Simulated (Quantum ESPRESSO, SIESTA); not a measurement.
A Quantum ESPRESSO input for a self-consistent single point of LuPt3 (P1, 4 atoms in the cell) (DFT, PBEsol, plane waves, PSlibrary ultrasoft (PBE) pseudopotentials):

```fortran
&CONTROL
 calculation = 'scf'
 prefix = 'LuPt3'
 outdir = './tmp'
 pseudo_dir = './'
 tprnfor = .true.
 tstress = .true.
/
&SYSTEM
 ibrav = 0
 nat = 4
 ntyp = 2
 ecutwfc = 50
 ecutrho = 500
 occupations = 'smearing'
 smearing = 'fermi-dirac'
 degauss = 0.0099958
 input_dft = 'pbesol'
/
&ELECTRONS
 conv_thr = 1.0d-9
 mixing_beta = 0.4
/
ATOMIC_SPECIES
Lu   174.9668  Lu.pbe-spdn-rrkjus_psl.1.0.0.UPF
Pt   195.0840  Pt.pbe-n-rrkjus_psl.1.0.0.UPF
CELL_PARAMETERS {angstrom}
   3.964874000     0.000000000     0.000000000
   0.000000000     3.964874000     0.000000000
   0.000000000     0.000000000     3.964874000
ATOMIC_POSITIONS {crystal}
Lu    0.014342000   -0.013286000    0.020823000
Pt   -0.034683000    0.499075000    0.512816000
Pt    0.495063000    0.009421000    0.474201000
Pt    0.525278000    0.504790000   -0.007840000
K_POINTS {automatic}
5 5 5  0 0 0
```

Problem. Write the same calculation as an input for SIESTA.

Solution. This is the input that was run; spellings and numerical settings could be chosen otherwise.

```
# files in the folder: Lu.psml Pt.psml (PseudoDojo PBEsol standard)
SystemName  LuPt3
SystemLabel LuPt3

NumberOfAtoms                4
NumberOfSpecies              2
%block ChemicalSpeciesLabel
  1 71 Lu
  2 78 Pt
%endblock ChemicalSpeciesLabel
LatticeConstant              1.0 Ang
%block LatticeVectors
     3.964874000    0.000000000    0.000000000
     0.000000000    3.964874000    0.000000000
     0.000000000    0.000000000    3.964874000
%endblock LatticeVectors
AtomicCoordinatesFormat      Fractional
%block AtomicCoordinatesAndAtomicSpecies
     0.014342000   -0.013286000    0.020823000  1
    -0.034683000    0.499075000    0.512816000  2
     0.495063000    0.009421000    0.474201000  2
     0.525278000    0.504790000   -0.007840000  2
%endblock AtomicCoordinatesAndAtomicSpecies

XC.functional                GGA
XC.authors                   PBEsol
PAO.BasisSize                DZP
PAO.EnergyShift              0.005 Ry
MeshCutoff                   300 Ry
%block kgrid.MonkhorstPack
    5   0   0  0.0
    0   5   0  0.0
    0   0   5  0.0
%endblock kgrid.MonkhorstPack
OccupationFunction           FD
ElectronicTemperature        0.136 eV

MaxSCFIterations             150
SCF.Mixer.Method             Pulay
SCF.Mixer.Weight             0.2
SCF.Mixer.History            6
SCF.DM.Tolerance             1.0E-05
Diag.ParallelOverK           true
WriteForces                  true
```

Basis, cutoffs, solver keys and any potentials are the target program's own. This input uses DFT, GGA PBEsol, numerical atomic orbitals DZP, PseudoDojo PBEsol standard norm-conserving potentials (rewritten from UPF to PSML).

The starting cell comes from a database of computed structures (which also holds hypothetical and non-ambient phases and stackings), without a prior relaxation at this level. Its atoms were displaced at random from the sites of space group no. 221. For this run, on top of that: lattice scaled by 0.98.
